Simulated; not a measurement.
Species: H$_{2}$Al, SMILES `[AlH2]` (charge 0, multiplicity 2).

Problem. Give a relaxed geometry from r2SCAN-D4/def2-TZVP.

Solution. the end point of this relaxation (outside a Z-matrix the atoms follow the SMILES, hydrogens last).
Z-matrix (Å, degrees):
```
Al
H 1 1.6005
H 1 1.6005 2 117.99
```
